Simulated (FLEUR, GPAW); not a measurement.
A GPAW input for a self-consistent single point of IrRu (P1, 2 atoms in the cell) (DFT PBEsol, plane waves, GPAW PAW datasets PBEsol (made by gpaw-setup)):

```python
from ase import Atoms
from ase.units import GPa
from gpaw import GPAW, PW, FermiDirac

atoms = Atoms(['Ru', 'Ir'],
              cell=[[2.724910, 0.000000, 0.000000],
                    [-1.362455, 2.359841, 0.000000],
                    [0.000000, 0.000000, 4.330700]],
              scaled_positions=[[0.642657, 0.337239, 0.004315],
                                [0.024010, -0.003906, 0.495685]],
              pbc=True)

calc = GPAW(mode=PW(550),
            xc='PBEsol',
            kpts={'size': (11, 11, 6), 'gamma': True},
            occupations=FermiDirac(0.136),
            nbands=-10,
            convergence={'density': 1e-05},
            symmetry={'symmorphic': False, 'tolerance': 0.0005},
            maxiter=150,
            txt='-')

atoms.calc = calc

energy = atoms.get_potential_energy()
print('Energy (eV):', round(energy, 6))
forces = atoms.get_forces()
print('Forces (eV/Ang):')
print(forces.round(5))
stress = atoms.get_stress()
print('Stress (GPa, Voigt):', (stress / GPa).round(4))
```

Question: Translate this input to FLEUR.

Answer: This is the input that was run; spellings and numerical settings could be chosen otherwise.

Input of the input generator:

```
scf IrRu
&input film=f /
1.0000000000 0.0000000139 0.0000000000
-0.5000000121 0.8660253968 0.0000000000
0.0000000000 0.0000000000 1.5893002924
5.1493333055
1.0 1.0 1.0

2
44 0.6426570000 0.3372390000 0.0043150000
77 0.0240100000 -0.0039060000 0.4956850000

&comp jspins=1 /
&exco xctyp='PBEs' /
&kpt div1=11 div2=11 div3=6 gamma=t /
&end /
```

```xml
<?xml version="1.0" encoding="UTF-8" standalone="no"?>
<fleurInput fleurInputVersion="0.39">
   <comment>
      scf IrRu                                                                                            
   </comment>
   <calculationSetup>
      <cutoffs Kmax="3.5" Gmax="14.0" GmaxXC="14.0" numbands="0"/>
      <scfLoop itmax="100" minDistance="0.00001" maxIterBroyd="15" imix="Anderson" alpha="0.05" precondParam="0.0" spinf="2.0"/>
      <coreElectrons ctail="T" frcor="F" kcrel="0" coretail_lmax="0"/>
      <xcFunctional name="PBEs" relativisticCorrections="F"/>
      <magnetism jspins="1"/>
      <soc l_soc="F" theta="0.0" phi="0.0" spav="F"/>
      <expertModes spex="0" secvar="F"/>
      <geometryOptimization l_f="T" forcealpha="1.0" forcemix="BFGS" epsdisp="0.00001" epsforce="0.00001"/>
      <ldaU l_linMix="F" mixParam="0.05" spinf="1.0"/>
   </calculationSetup>
   <cell>
      <bzIntegration valenceElectrons="29.0" mode="hist" fermiSmearingEnergy="0.00499791">
         <kPointListSelection listName="default-1"/>
         <!-- k-points included here -->
         <xi:include xmlns:xi="http://www.w3.org/2001/XInclude" href="kpts.xml"> </xi:include>
      </bzIntegration>
      <!-- symmetry operations included here -->
      <xi:include xmlns:xi="http://www.w3.org/2001/XInclude" href="sym.xml"> </xi:include>
      <bulkLattice scale="1.0">
         <bravaisMatrix>
            <row-1>    5.1493333054999999     0.0000000715757329     0.0000000000000000</row-1>
            <row-2>   -2.5746667150569329     4.4594534191510933     0.0000000000000000</row-2>
            <row-3>    0.0000000000000000     0.0000000000000000     8.1838369280962073</row-3>
         </bravaisMatrix>
      </bulkLattice>
   </cell>
   <atomSpecies>
      <species name="Ruthenium (Ru)" element="Ru" atomicNumber="44">
         <mtSphere radius="2.28" gridPoints="787" logIncrement="0.016"/>
         <atomicCutoffs lmax="8" lnonsphr="6"/>
         <electronConfig flipSpins="F">
            <coreConfig>(1s1/2) (2s1/2) (2p1/2) (2p3/2) (3s1/2) (3p1/2) (3p3/2) (4s1/2) (3d3/2) (3d5/2)</coreConfig>
            <valenceConfig>(4p1/2) (4p3/2) (5s1/2) (4d3/2) (4d5/2)</valenceConfig>
            <stateOccupation state="(5s1/2)" spinUp="0.5" spinDown="0.5"/>
            <stateOccupation state="(4d3/2)" spinUp="1.4" spinDown="1.4"/>
            <stateOccupation state="(4d5/2)" spinUp="2.1" spinDown="2.1"/>
         </electronConfig>
         <energyParameters s="5" p="5" d="4" f="4"/>
         <lo type="SCLO" l="1" n="4" eDeriv="0"/>
      </species>
      <species name="Iridium (Ir)" element="Ir" atomicNumber="77">
         <mtSphere radius="2.28" gridPoints="787" logIncrement="0.017"/>
         <atomicCutoffs lmax="8" lnonsphr="6"/>
         <electronConfig flipSpins="F">
            <coreConfig>(1s1/2) (2s1/2) (2p1/2) (2p3/2) (3s1/2) (3p1/2) (3p3/2) (4s1/2) (3d3/2) (3d5/2) (4p1/2) (4p3/2) (5s1/2) (4d3/2) (4d5/2) (4f5/2) (4f7/2)</coreConfig>
            <valenceConfig>(5p1/2) (5p3/2) (6s1/2) (5d3/2) (5d5/2)</valenceConfig>
            <stateOccupation state="(5d3/2)" spinUp="1.4" spinDown="1.4"/>
            <stateOccupation state="(5d5/2)" spinUp="2.1" spinDown="2.1"/>
         </electronConfig>
         <energyParameters s="6" p="6" d="5" f="5"/>
         <lo type="SCLO" l="1" n="5" eDeriv="0"/>
      </species>
   </atomSpecies>
   <atomGroups>
      <atomGroup species="Ruthenium (Ru)">
         <relPos label="                   1">-.3573430000 .3372390000 .0043150000</relPos>
         <force calculate="T" relaxXYZ="TTT"/>
      </atomGroup>
      <atomGroup species="Iridium (Ir)">
         <relPos label="                   2">.0240100000 -.0039060000 .4956850000</relPos>
         <force calculate="T" relaxXYZ="TTT"/>
      </atomGroup>
   </atomGroups>
   <output dos="F" band="F" slice="F">
      <checks vchk="F" cdinf="F"/>
      <bandDOS minEnergy="-.5*Htr" maxEnergy="0.5*Htr" sigma="0.015" storeEVData="T"/>
      <vacuumDOS vacdos="F" integ="F" star="F" nstars="0" locx1="0.0" locy1="0.0" locx2="0.0" locy2="0.0" nstm="0" tworkf="0.0"/>
      <unfoldingBand unfoldBand="F" supercellX="1" supercellY="1" supercellZ="1"/>
      <plotting iplot="0" polar="F">
         <plot TwoD="T" vec1="  1.0  0.0  0.0" vec2="  0.0  1.0  0.0" vec3="  0.0  0.0  1.0" zero="  0.0  0.0  0.0" file="plot"/>
      </plotting>
      <chargeDensitySlicing numkpt="0" minEigenval="0.0" maxEigenval="0.0" nnne="0" pallst="F"/>
      <specialOutput eonly="F"/>
      <magneticCircularDichroism mcd="F" energyLo="-10.0" energyUp="0.0"/>
   </output>
  <!-- We include the file relax.xml here to enable relaxations (see documentation) -->
  <xi:include xmlns:xi="http://www.w3.org/2001/XInclude" href="relax.xml"> <xi:fallback/> </xi:include>
</fleurInput>
```

Basis, cutoffs, solver keys and any potentials are the target program's own. This input uses DFT, PBEsol, all-electron FLAPW (FLEUR), scalar-relativistic valence.

The starting cell comes from a database of computed structures (which also holds hypothetical and non-ambient phases and stackings), without a prior relaxation at this level. Its atoms were displaced at random from the sites of space group no. 187.
